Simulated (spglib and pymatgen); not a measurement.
Space group Fd-3m, origin choice 1 (No. 227); a = b = c = 9.291 Å, α = β = γ = 90.00°

```json
[
 {"atom": "Co", "site": "16c", "symmetry": ".-3m", "x": "0.1250", "y": "0.1250", "z": "0.1250"},
 {"atom": "Ni", "site": "8b", "symmetry": "-43m", "x": "0.5000", "y": "0.5000", "z": "0.5000"},
 {"atom": "S", "site": "32e", "symmetry": ".3m", "x": "0.3661", "y": "0.3661", "z": "0.3661"}
]
```

**Question.** Which lines does a powder of this crystal give with Cu Kα1 radiation (λ = 1.54056 Å)?

**Answer.** Simulated powder pattern, Cu Kα1, λ = 1.54056 Å (kinematic, ideal powder, no thermal factors, no anomalous dispersion; the 30 strongest lines at most, above 1 %, up to 2θ = 90°):

```tsv
2θ (°)	d (Å)	I/Imax (%)	hkl
16.51	5.364	13	(111)
27.12	3.285	32	(220)
31.92	2.801	100	(311)
38.73	2.323	46	(400)
47.92	1.897	11	(422)
51.03	1.788	45	(511)+(333)
55.93	1.643	82	(440)
58.74	1.571	2.0	(531)
63.25	1.469	4.2	(620)
65.86	1.417	11	(533)
70.11	1.341	8.6	(444)
72.60	1.301	2.1	(551)+(711)
76.69	1.242	6.0	(642)
79.11	1.210	16	(553)+(731)
83.09	1.161	12	(800)
89.41	1.095	3.2	(822)+(660)
```

Coordinates from mp-22658 of the Materials Project (computed, not measured). Worked out with spglib and pymatgen to 0.01 Å.
